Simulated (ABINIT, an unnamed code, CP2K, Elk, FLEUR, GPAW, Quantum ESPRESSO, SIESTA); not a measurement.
# Rb2Te5 (C2/m, 7 atoms in the cell) computed with different codes at matched settings

Self-consistent single point, at a second geometry (lattice scaled by 0.98). First geometry:

```xyz
7
Lattice="5.8680 -4.6362 0.0000 5.8680 4.6362 0.0000 -2.6339 0.0000 5.1772" Properties=species:S:1:pos:R:3 pbc="T T T"
Rb     2.0470     0.0000     3.3207
Rb     7.0551     0.0000     1.8565
Te     0.0000     0.0000     0.0000
Te     4.9518    -2.4325     3.9293
Te     4.1504     2.4325     1.2479
Te     4.1504    -2.4325     1.2479
Te     4.9518     2.4325     3.9293
```

Shared settings, as the unnamed code writes them: kpoints.mp_grid.grid = 2 2 3; scf.occupations.method = fermi_dirac; scf.occupations.width = 0.05 eV. Potentials and cutoffs stand in the table.

```
code                                                                                                                                 model  ΔF from the first geometry (meV/atom)  pressure (GPa)  largest force (eV/Å)  gap on the mesh (eV)           cutoff
----------------  ------------------------------------------------------------------------------------------------------------------------  -------------------------------------  --------------  --------------------  --------------------  ---------------
ABINIT                                                                                                  LDA (PW92), PAW (JTH v2.0 LDA PAW)                                  -16.0           -0.20                 0.524                 0.526            20 Ha
SIESTA            LDA PW92, numerical atomic orbitals DZP, PseudoDojo LDA standard norm-conserving potentials (rewritten from UPF to PSML)                                   -4.8            0.77                 1.156                 0.539      grid 350 Ry
GPAW                                                                         LDA (Perdew-Wang 92), GPAW PAW datasets LDA (gpaw-data 1.0.1)                                  -20.2           -0.53                 0.389                 0.541           600 eV
CP2K                                                  LDA (Pade form), GPW, DZVP-MOLOPT-SR-GTH basis, GTH-PADE potentials (GTH_POTENTIALS)                                   -7.9            0.39                 0.607                 0.514      grid 500 Ry
unnamed                                                                                        LDA (PW92), default PAW files made with PBE                                  -17.6           -0.35                 0.440                 0.550           420 eV
Quantum ESPRESSO                                                                       LDA (PZ), GBRV 1.5 ultrasoft (LDA) pseudopotentials                                  -16.7           -0.26                 0.555                 0.522            40 Ry
FLEUR                                                         LDA (Perdew-Zunger), all-electron FLAPW (FLEUR), scalar-relativistic valence                                  -17.0               –                 0.463                 0.552  Kmax 4.1 1/bohr
Elk                                  LDA (PW92), all-electron FP-LAPW, Elk's shipped species files, APW+lo basis with extra local orbitals                                  -20.1               –                     –                 0.554       rgkmax 7.5
```

Size of the force on each atom (eV/Å): Sizes of forces hide their directions.

```json
[
 {"code": "ABINIT", "Rb1": "0.012", "Rb2": "0.012", "Te3": "0.000", "Te4": "0.524", "Te5": "0.524", "Te6": "0.524", "Te7": "0.524"},
 {"code": "SIESTA", "Rb1": "0.025", "Rb2": "0.025", "Te3": "0.000", "Te4": "1.156", "Te5": "1.156", "Te6": "1.156", "Te7": "1.156"},
 {"code": "GPAW", "Rb1": "0.011", "Rb2": "0.011", "Te3": "0.000", "Te4": "0.389", "Te5": "0.389", "Te6": "0.389", "Te7": "0.389"},
 {"code": "CP2K", "Rb1": "0.028", "Rb2": "0.028", "Te3": "0.000", "Te4": "0.607", "Te5": "0.607", "Te6": "0.607", "Te7": "0.607"},
 {"code": "unnamed code", "Rb1": "0.011", "Rb2": "0.011", "Te3": "0.000", "Te4": "0.440", "Te5": "0.440", "Te6": "0.440", "Te7": "0.440"},
 {"code": "Quantum ESPRESSO", "Rb1": "0.013", "Rb2": "0.013", "Te3": "0.000", "Te4": "0.555", "Te5": "0.555", "Te6": "0.555", "Te7": "0.555"},
 {"code": "FLEUR", "Rb1": "0.011", "Rb2": "0.011", "Te3": "0.000", "Te4": "0.463", "Te5": "0.463", "Te6": "0.463", "Te7": "0.463"}
]
```

A dash marks a value that a program does not give, or that is left out as unsure.

Gaps are read on the mesh.

On the unnamed code's run: spin-orbit coupling is off.

The spread over the programs that give each value: ΔF from the first geometry within 15.4 meV/atom; pressure within 1.30 GPa; largest force within 0.767 eV/Å; gap on the mesh within 0.040 eV.

SIESTA and CP2K use small atom-centred bases, whose incompleteness enters pressures, forces and empty levels differently from a plane-wave cutoff. FLEUR and Elk treat all electrons, but the usual bases taken here (sphere radii, linearisation, local orbitals, empty states) were not tested for convergence, so the values are no reference for the others. The unnamed code's pressure is given at a fixed set of plane waves, as the other plane-wave codes print theirs. The same LDA comes in different parametrisations, which differ slightly. In the pressure, SIESTA (by 1.07) lies more than 1 GPa from the median of the plane-wave programs. In the force vectors, SIESTA (by 0.676), GPAW (by 0.094) and CP2K (by 0.137) lie more than 0.08 eV/Å from the median of the plane-wave programs.

The starting cell comes from a database of computed structures (which also holds hypothetical and non-ambient phases and stackings), without a prior relaxation at this level. For this run, on top of that: lattice scaled by 0.98.

Keys are those of the unnamed code.
